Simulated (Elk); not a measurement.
# Optical conductivity and Kerr rotation of MnZn

Aim: the polar Kerr rotation of MnZn from the optical conductivity tensor.

Calculated with Elk 11.2.3 (patched build); PBE; all-electron APW+lo, Dirac cores, scalar-relativistic bands with second-variational spin-orbit coupling.

**1. The structure**

Symmetry: Pm-3m, No. 221, cubic system. The conventional cell has a = 3.070 Å, b = 3.070 Å, c = 3.070 Å, α = 90.00°, β = 90.00°, γ = 90.00°. Mn has 8 Zn at 2.66 Å nearest. Nearest to Zn lie 8 Mn at 2.66 Å. Farther neighbours are not listed.

Coordinates:

```cif
data_structure
_symmetry_space_group_name_H-M 'Pm-3m'
_symmetry_Int_Tables_number 221
_cell_length_a 3.0700
_cell_length_b 3.0700
_cell_length_c 3.0700
_cell_angle_alpha 90.000
_cell_angle_beta 90.000
_cell_angle_gamma 90.000
_cell_volume 28.93
loop_
_atom_site_label
_atom_site_type_symbol
_atom_site_symmetry_multiplicity
_atom_site_Wyckoff_symbol
_atom_site_fract_x
_atom_site_fract_y
_atom_site_fract_z
_atom_site_occupancy
Mn1 Mn 1 a 0.00000 0.00000 0.00000 1
Zn1 Zn 1 b 0.50000 0.50000 0.50000 1
```

**2. Self-consistent run**

In a ferromagnet the Kerr effect comes from exchange splitting and spin–orbit coupling together. The parallel order is imposed here; no other order was tried.

In this input [001] lies along z, the axis of the moments and of the light.

Moments are seeded by fields in the spheres (the last three columns under atoms), set against the wanted direction and reduced each loop.

Input file elk.in:

```
tasks
  0
  15
  33
  73

xctype
  20

rgkmax
  7.0

nempty
  14

swidth
  0.003

reducebf
  0.5

epsengy
  1e-05

maxscl
  100

lmaxi
  3

spinpol
  .true.

spinorb
  .true.

cmagz
  .true.

sppath
  './'

avec
  5.80145920260 0.00000000000 0.00000000000
  0.00000000000 5.80145920260 0.00000000000
  0.00000000000 0.00000000000 5.80145920260

atoms
  2
  'Mn.in'
  1
  0.0000000000 0.0000000000 0.0000000000   0.000000 0.000000 -0.105000
  'Zn.in'
  1
  0.5000000000 0.5000000000 0.5000000000   0.000000 0.000000 0.000000

ngridk
  8 8 8

plot3d
  0 0 0
  1 0 0
  0 1 0
  0 0 1
  16 16 16
```

Started as:

```bash
$ OMP_NUM_THREADS=2 elk
```

Numbers of over 12 decimals in the logs are rounded to 6 here.

Output:

```text
Warning(chksvso): spin-orbit splittings by the second variation are low [figures from our tests cut]: local-orbitals by j (lorbdm 7 and 8, zora) mend levels alone

--- INFO.OUT ---
┌─────────────────────────┐
│ Elk code version 11.2.3 │
└─────────────────────────┘

All units are atomic (Hartree, Bohr, etc.)

┌─────────────────────────────────────────────────┐
│ Ground-state run starting from atomic densities │
└─────────────────────────────────────────────────┘

Lattice vectors :
   5.801459203       0.000000000       0.000000000
   0.000000000       5.801459203       0.000000000
   0.000000000       0.000000000       5.801459203

Species : 1 (Mn)
 parameters loaded from : Mn.in
 name : manganese
 nuclear charge    :   -25.00000000
 electronic charge :    25.00000000
 atomic mass :    100145.9370
 muffin-tin radius :    2.400000000
 number of radial points in muffin-tin :    993
 inner part over the whole radius :   0.9953723401E-02
 number on inner part of muffin-tin    :    700
 approximate nuclear radius :   0.7074591925E-04
 number of mesh points to nuclear radius :    330
 atomic positions (lattice), magnetic fields (Cartesian) :
  1 :   0.00000000  0.00000000  0.00000000    0.00000000  0.00000000 -0.10500000

Species : 2 (Zn)
 parameters loaded from : Zn.in
 name : zinc
 nuclear charge    :   -30.00000000
 electronic charge :    30.00000000
 atomic mass :    119233.3130
 muffin-tin radius :    2.400000000
 number of radial points in muffin-tin :    993
 inner part over the whole radius :   0.9843840322E-02
 number on inner part of muffin-tin    :    701
 approximate nuclear radius :   0.7484757725E-04
 number of mesh points to nuclear radius :    337
 atomic positions (lattice), magnetic fields (Cartesian) :
  1 :   0.50000000  0.50000000  0.50000000    0.00000000  0.00000000  0.00000000

Total number of atoms per unit cell :    2
Total muffin-tin volume :    115.8116716
 ratio of muffin-tin to unit cell volume :   0.5931173148

Spin treatment :
 spin-polarised
 spin-orbit coupling
 global magnetic field (Cartesian) :    0.000000000       0.000000000       0.000000000
 collinear magnetisation in z-direction

Number of Bravais lattice symmetries :   48
Number of crystal symmetries         :    8
Crystal has inversion symmetry
Real symmetric eigensolver will be used

k-point grid :      8     8     8
k-point offset :    0.000000000       0.000000000       0.000000000
k-point set is reduced with full crystal symmetry group
Total number of k-points :       90

Muffin-tin radius times maximum |G+k| :    7.000000000
 using average radius
Maximum |G+k| for APW functions       :    2.916666667
Maximum (1/2)|G+k|²                   :    4.253472222
Maximum |G| for potential and density :    12.00000000
Constant for pseudocharge density :    7
 order of it for each species :   14  14
 order of it for pair densities of each species (exact exchange by exxq0 0: 14) :   10  10
Radial integration step length :    1

G-vector grid sizes :     24    24    24
Number of G-vectors :     5695

Maximum angular momentum used for
 APW functions            :    8
 outer part of muffin-tin :    6
 inner part of muffin-tin :    3

Number of empty states         :     28
Total number of valence states :     90
Total number of core states    :     22

Third-order local-orbitals added for an l without core states : T
Total number of local-orbitals :     45

Exchange-correlation functional :     20     0     0
 Perdew-Burke-Ernzerhof, Phys. Rev. Lett. 77, 3865 (1996)
 gradient requirement :    1
 generalised gradient approximation (GGA)

Smearing type :    3
 Fermi-Dirac
Smearing width :   0.3000000000E-02
Effective electronic temperature (K) :    947.3250744

Mixing type :    3
 Broyden mixing, J. Phys. A: Math. Gen. 17, L317 (1984)

Kohn-Sham potential initialised from atomic data

┌──────────────────────────────┐
│ Self-consistent loop started │
└──────────────────────────────┘

┌─────────────────┐
│ Loop number : 1 │
└─────────────────┘

Energies :
 Fermi                       :     0.125370
 sum of occupied eigenvalues :     -1705.6978253417
 electron kinetic            :      2999.2168448396
 core electron kinetic       :      2669.8576283117
 Coulomb                     :     -5830.3010393778
 Coulomb potential           :     -4544.7087593362
 nuclear-nuclear             :     -476.58549432832
 electron-nuclear            :     -6179.0109925688
 Hartree                     :      825.29544751925
 Madelung                    :     -3557.9466597097
 xc potential                :     -160.07135835994
 xc effective B-field        :    -0.156855
 external B-field            :      0.000000
 exchange                    :     -121.20953240031
 correlation                 :     -2.586510
 electron entropic           :    -0.13385795734601E-02
 total energy                :     -2954.8815759319
 (external B-field energy excluded from total)

Density of states at Fermi energy :    43.02893791
 (states/Hartree/unit cell)

Estimated indirect band gap :   0.3954309167E-02
 from k-point 27 to k-point 32
Estimated direct band gap   :   0.4721208587E-02
 at k-point 27

Charges :
 core                        :    22.00000000
 valence                     :    33.00000000
 interstitial                :    2.225797033
 muffin-tins (core leakage)
  species : 1 (Mn)
   atom 1                    :    24.07659689     ( -0.2246773576E-06)
  species : 2 (Zn)
   atom 1                    :    28.69760607     (  0.8721638716E-04)
 total in muffin-tins        :    52.77420297
 total calculated charge     :    54.99983529
 total charge                :    55.00000000
 error                       :   0.1647131242E-03

Moments :
 interstitial                :   0.1149272466E-01
 muffin-tins
  species : 1 (Mn)
   atom 1                    :    2.888322894
  species : 2 (Zn)
   atom 1                    :  -0.1557793509E-01
 total in muffin-tins        :    2.872744959
 total moment                :    2.884237683

[... earlier loops left out ...]

┌──────────────────┐
│ Loop number : 23 │
└──────────────────┘

Energies :
 Fermi                       :     0.246069
 sum of occupied eigenvalues :     -1701.9057204111
 electron kinetic            :      3002.0898009396
 core electron kinetic       :      2669.7594049071
 Coulomb                     :     -5832.8416653269
 Coulomb potential           :     -4542.9210652797
 nuclear-nuclear             :     -476.58549432832
 electron-nuclear            :     -6185.7120562304
 Hartree                     :      829.45588523179
 Madelung                    :     -3561.3811326871
 xc potential                :     -160.87472908377
 xc effective B-field        :    -0.199727
 external B-field            :      0.000000
 exchange                    :     -121.41841492019
 correlation                 :     -2.586627
 electron entropic           :    -0.10053978053667E-02
 total energy                :     -2954.7579114753
 (external B-field energy excluded from total)

Density of states at Fermi energy :    32.15165196
 (states/Hartree/unit cell)

Estimated indirect band gap :   0.3128228140E-02
 from k-point 79 to k-point 50
Estimated direct band gap   :   0.8996997094E-02
 at k-point 55

Charges :
 core                        :    22.00000000
 valence                     :    33.00000000
 interstitial                :    2.239521092
 muffin-tins (core leakage)
  species : 1 (Mn)
   atom 1                    :    23.72303192     ( -0.2246774251E-06)
  species : 2 (Zn)
   atom 1                    :    29.03744699     (  0.8095838411E-04)
 total in muffin-tins        :    52.76047891
 total calculated charge     :    54.99984476
 total charge                :    55.00000000
 error                       :   0.1552362422E-03

Moments :
 interstitial                :   0.3040017649E-01
 muffin-tins
  species : 1 (Mn)
   atom 1                    :    3.264007161
  species : 2 (Zn)
   atom 1                    :  -0.8375510479E-01
 total in muffin-tins        :    3.180252056
 total moment                :    3.210652232

┌──────────────────────────────┐
│ Self-consistent loop stopped │
└──────────────────────────────┘

Wrote STATE.OUT
```

Wall time 10 min (2 threads of Intel Xeon 6975P-C (Granite Rapids), shared host); peak memory 0.16 GiB.

This step gave:

```yaml
density_of_states_at_the_fermi_level: 1.182 states/eV/cell
moment_between_the_spheres: 0.0304 μB
magnetization: 3.211 μB
final_state: ferromagnetic
largest_moment: 3.264 μB
```

After 23 cycles the largest moment stands at 3.26 μB.

Orbital moment <L> in the sphere by atom:

```
atom  x (μB)  y (μB)  z (μB)    size
 Mn1  0.0000  0.0000  0.0087  0.0087
 Zn2  0.0000  0.0000  0.0005  0.0005
```

**3. States and momentum matrix elements on a finer mesh**

Optical spectra need more k points than the density, so the states are solved once on a finer mesh in the saved potential.

elk.in, as its differences from that of step 2:

```diff
@@ -1,6 +1,4 @@
 tasks
-  0
-  15
-  33
-  73
+  1
+  120
 
@@ -25,3 +23,3 @@
 maxscl
-  100
+  1
 
@@ -51,3 +49,3 @@
   1
-  0.0000000000 0.0000000000 0.0000000000   0.000000 0.000000 -0.105000
+  0.0000000000 0.0000000000 0.0000000000   0.000000 0.000000 -0.000105
   'Zn.in'
@@ -57,9 +55,2 @@
 ngridk
-  8 8 8
-
-plot3d
-  0 0 0
-  1 0 0
-  0 1 0
-  0 0 1
-  16 16 16
+  13 13 13
```

Started as:

```bash
$ OMP_NUM_THREADS=2 elk
```

Output:

```text
Warning(chksvso): spin-orbit splittings by the second variation are low [figures from our tests cut]: local-orbitals by j (lorbdm 7 and 8, zora) mend levels alone

--- INFO.OUT ---
┌─────────────────────────┐
│ Elk code version 11.2.3 │
└─────────────────────────┘

All units are atomic (Hartree, Bohr, etc.)

┌──────────────────────────────────────────┐
│ Ground-state run resuming from STATE.OUT │
└──────────────────────────────────────────┘

Lattice vectors :
   5.801459203       0.000000000       0.000000000
   0.000000000       5.801459203       0.000000000
   0.000000000       0.000000000       5.801459203

Species : 1 (Mn)
 muffin-tin radius :    2.400000000
 atomic positions (lattice), magnetic fields (Cartesian) :
  1 :   0.00000000  0.00000000  0.00000000    0.00000000  0.00000000  0.00000000

Species : 2 (Zn)
 muffin-tin radius :    2.400000000
 atomic positions (lattice), magnetic fields (Cartesian) :
  1 :   0.50000000  0.50000000  0.50000000    0.00000000  0.00000000  0.00000000

Total number of atoms per unit cell :    2
Total muffin-tin volume :    115.8116716
 ratio of muffin-tin to unit cell volume :   0.5931173148

Spin treatment :
 spin-polarised
 spin-orbit coupling
 global magnetic field (Cartesian) :    0.000000000       0.000000000       0.000000000
 collinear magnetisation in z-direction

Number of Bravais lattice symmetries :   48
Number of crystal symmetries         :    8
Crystal has inversion symmetry
Real symmetric eigensolver will be used

k-point grid :     13    13    13
k-point offset :    0.000000000       0.000000000       0.000000000
k-point set is reduced with full crystal symmetry group
Total number of k-points :      301

Muffin-tin radius times maximum |G+k| :    7.000000000
[...]
└─────────────────┘

Reached self-consistent loops maximum

Energies :
 Fermi                       :     0.246000
 sum of occupied eigenvalues :     -1701.9053105469
 electron kinetic            :      3002.0899028852
 core electron kinetic       :      2669.7594412102
 Coulomb                     :     -5832.8411808881
 Coulomb potential           :     -4542.9288806930
 nuclear-nuclear             :     -476.58549432832
 electron-nuclear            :     -6185.7060906664
 Hartree                     :      829.45040410667
 Madelung                    :     -3561.3767405415
 xc potential                :     -160.86620166366
 xc effective B-field        :    -0.200548
 external B-field            :      0.000000
 exchange                    :     -121.41846874525
 correlation                 :     -2.586568
 electron entropic           :    -0.11687200181136E-02
 total energy                :     -2954.7574836357
 (external B-field energy excluded from total)

Density of states at Fermi energy :    38.67212017
 (states/Hartree/unit cell)

Estimated indirect band gap :   0.6527390345E-04
 from k-point 234 to k-point 108
Estimated direct band gap   :   0.6375645702E-02
 at k-point 216

Charges :
 core                        :    22.00000000
 valence                     :    33.00000000
 interstitial                :    2.239676365
 muffin-tins (core leakage)
  species : 1 (Mn)
   atom 1                    :    23.72199954     ( -0.2246774997E-06)
  species : 2 (Zn)
   atom 1                    :    29.03832410     (  0.8095838319E-04)
 total in muffin-tins        :    52.76032363
 total calculated charge     :    54.99985248
 total charge                :    55.00000000
 error                       :   0.1475247411E-03

Moments :
 interstitial                :   0.3189950266E-01
 muffin-tins
  species : 1 (Mn)
   atom 1                    :    3.271521202
  species : 2 (Zn)
   atom 1                    :  -0.8215714286E-01
 total in muffin-tins        :    3.189364059
 total moment                :    3.221263562

┌──────────────────────────────┐
│ Self-consistent loop stopped │
└──────────────────────────────┘
```

Run time: 96 s. Hardware: 2 threads; peak memory 0.27 GiB.

Numbers from this step:

```
magnetization  : 3.221 μB
largest moment : 3.272 μB
```

[end of part 1 of 2]

[Logs and program files are shortened in this print: banners, set-up blocks, solver, clock and traceback lines can be left out without a mark of their own.]

[Logs are printed without paths, hosts, clocks, repeated set-up lines and the standing remarks that a program may print on its own settings, such as how far it seeks lower states.]

[Hosts, paths, dates, database ids (printed as entryN), source tags and the programs' standing remarks are cut or masked in the printed files.]

[Where a cell is said to come from a database of computed structures, the database is the Materials Project.]
